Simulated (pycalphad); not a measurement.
CALPHAD calculation (pycalphad, COST 507 light-alloy database (1999)), 1 atm. The data set is of 1999 and partly superseded. Phase fractions are per mole of atoms.

Question: Give the equilibrium state of Fe-46.64Al (wt.%) at 652 °C.

Answer: AL2FE, fraction 0.866, with 49.1 Al wt.%; BCC_B2, fraction 0.134, with 32.3 Al wt.%.

Question: Give the equilibrium state of Fe-46.64Al (wt.%) at 1177 °C.

Answer: LIQUID, fraction 0.529, with 48.9 Al wt.%; AL5FE4, fraction 0.471, with 44.2 Al wt.%.

Database names, with the compositions (at.%) that they take in these runs: AL5FE4: Al 60-62 Fe 38-40; AL2FE: Al 67 Fe 33. BCC_B2 is ordered bcc (B2).
